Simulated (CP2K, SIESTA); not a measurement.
A SIESTA input for a self-consistent single point of CdPdF6 (P1, 8 atoms in the cell) (DFT, LDA PW92, numerical atomic orbitals DZP, PseudoDojo LDA standard norm-conserving potentials (rewritten from UPF to PSML)):

```
# files in the folder: Cd.psml Pd.psml F.psml (PseudoDojo LDA standard)
SystemName  CdPdF6
SystemLabel siesta

NumberOfAtoms                8
NumberOfSpecies              3
%block ChemicalSpeciesLabel
  1 48 Cd
  2 46 Pd
  3 9 F
%endblock ChemicalSpeciesLabel
LatticeConstant              1.0 Ang
%block LatticeVectors
     2.528400000    1.459772000    4.835097000
    -2.528400000    1.459772000    4.835097000
     0.000000000   -2.919545000    4.835097000
%endblock LatticeVectors
AtomicCoordinatesFormat      Ang
%block AtomicCoordinatesAndAtomicSpecies
     0.070446281   -0.022162762    7.228136393  1
     0.023091877    0.040469268    0.008108458  2
     0.886436813   -1.620709724    5.949393455  3
    -0.887589763    1.633983896    8.514678343  3
     0.915622134    1.542381898    5.969347900  3
    -0.985577905   -1.570486438    8.588041270  3
    -1.838955888    0.045859797    5.953885260  3
     1.816523923   -0.049340895    8.556922586  3
%endblock AtomicCoordinatesAndAtomicSpecies

XC.functional                LDA
XC.authors                   PW92
PAO.BasisSize                DZP
PAO.EnergyShift              0.01 Ry
MeshCutoff                   350 Ry
%block kgrid.MonkhorstPack
    3   0   0  0.0
    0   3   0  0.0
    0   0   3  0.0
%endblock kgrid.MonkhorstPack
OccupationFunction           FD
ElectronicTemperature        10 K

MaxSCFIterations             150
SCF.Mixer.Method             Pulay
SCF.Mixer.Weight             0.25
SCF.Mixer.History            6
SCF.DM.Tolerance             1.0E-05
Diag.ParallelOverK           true
WriteForces                  true
```

Question: Give the CP2K input for the same structure, mesh, smearing and functional.

Answer: This is the input that was run; spellings and numerical settings could be chosen otherwise.

```
&GLOBAL
  PROJECT calc
  RUN_TYPE ENERGY_FORCE
  PRINT_LEVEL LOW
&END GLOBAL
&FORCE_EVAL
  METHOD Quickstep
  STRESS_TENSOR ANALYTICAL
  &DFT
    BASIS_SET_FILE_NAME BASIS_MOLOPT
    POTENTIAL_FILE_NAME GTH_POTENTIALS
    &QS
      METHOD GPW
      EPS_DEFAULT 1E-10
    &END QS
    &MGRID
      CUTOFF 550
      REL_CUTOFF 50
      NGRIDS 5
    &END MGRID
    &SCF
      SCF_GUESS ATOMIC
      EPS_SCF 1E-7
      MAX_SCF 100
      ADDED_MOS 12
      &DIAGONALIZATION
        ALGORITHM STANDARD
      &END DIAGONALIZATION
      &MIXING
        METHOD BROYDEN_MIXING
        ALPHA 0.4
        NBUFFER 8
      &END MIXING
    &END SCF
    &KPOINTS
      SCHEME MONKHORST-PACK 3 3 3
    &END KPOINTS
    &XC
      &XC_FUNCTIONAL PADE
      &END XC_FUNCTIONAL
    &END XC
    &PRINT
      &MO
        EIGENVALUES T
        OCCUPATION_NUMBERS T
        NDIGITS 8
        FILENAME mo
        &EACH
          QS_SCF 0
        &END EACH
        ADD_LAST NUMERIC
      &END MO
      &MULLIKEN OFF
      &END MULLIKEN
    &END PRINT
  &END DFT
  &SUBSYS
    &CELL
      ABC 5.64817700 5.64817668 5.64817767
      ALPHA_BETA_GAMMA 53.18587034 53.18586957 53.18587473
      PERIODIC XYZ
    &END CELL
    &COORD
      SCALED
      Cd       0.50971100     0.48184900     0.50337100
      Pd       0.00974600     0.00061300    -0.00868200
      F        0.40040800     0.04981600     0.78023600
      F        0.59803800     0.94908600     0.21389100
      F        0.76869500     0.40656000     0.05933200
      F        0.21785400     0.60765700     0.95067700
      F        0.05203900     0.77935900     0.39999100
      F        0.94350800     0.22506000     0.60118400
    &END COORD
    &KIND Cd
      BASIS_SET DZVP-MOLOPT-SR-GTH-q12
      POTENTIAL GTH-PADE-q12
    &END KIND
    &KIND Pd
      BASIS_SET DZVP-MOLOPT-SR-GTH-q18
      POTENTIAL GTH-PADE-q18
    &END KIND
    &KIND F
      BASIS_SET DZVP-MOLOPT-SR-GTH-q7
      POTENTIAL GTH-PADE-q7
    &END KIND
  &END SUBSYS
  &PRINT
    &FORCES ON
    &END FORCES
    &STRESS_TENSOR ON
    &END STRESS_TENSOR
  &END PRINT
&END FORCE_EVAL
```

Basis settings and potentials, where a program has them, do not carry over. This input uses DFT LDA (Pade form), GPW, DZVP-MOLOPT-SR-GTH basis, GTH-PADE potentials (GTH_POTENTIALS). LDA parametrisations can differ slightly between programs.

The starting cell comes from a database of computed structures (which also holds hypothetical and non-ambient phases and stackings), without a prior relaxation at this level. Its atoms were displaced at random from the sites of space group no. 148.
